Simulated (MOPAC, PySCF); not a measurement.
CH₇B₂N, SMILES `BB(C)N` (H–B–B–N torsion 93°, C–B–N–H torsion 180°), neutral singlet in the gas phase. 

Cartesian coordinates (Å):
```xyz
11

B     -1.4167    -0.9178    -0.2203
B     -0.1533     0.1502     0.0428
C      1.3273    -0.4022    -0.1250
N     -0.3304     1.4931     0.3985
H     -1.8849    -1.1017    -1.3069
H     -1.8626    -1.6094     0.6496
H      1.5142    -1.2512     0.5396
H      2.0887     0.3563     0.0832
H      1.4971    -0.7724    -1.1407
H     -1.2245     1.9359     0.5268
H      0.4450     2.1192     0.5524
```
Charge 0, multiplicity 1.

All levels are single points at this geometry (B3LYP-D3(BJ)/def2-TZVP); Pople sets use spherical d functions. Orbital energies aren't observables, and empty levels follow the basis.

ωB97X-D3(BJ)/def2-TZVP in PySCF gives gap (eV) = 10.85.

Question: Estimate the gap (eV) from each of these levels: B3LYP/6-311+G** in PySCF; B3LYP/6-31G* in PySCF; BP86/6-31G* in PySCF; PBE/6-31G* in PySCF; SVWN5/6-31G* in PySCF; HF/STO-3G in PySCF; AM1 in MOPAC; PM6 in MOPAC.

Answer: 
```
level                     gap (eV)
------------------------  --------
B3LYP/6-311+G** in PySCF      5.76
B3LYP/6-31G* in PySCF         5.97
BP86/6-31G* in PySCF          4.01
PBE/6-31G* in PySCF           3.96
SVWN5/6-31G* in PySCF         3.70
HF/STO-3G in PySCF           16.53
AM1 in MOPAC                 11.76
PM6 in MOPAC                  9.47
```
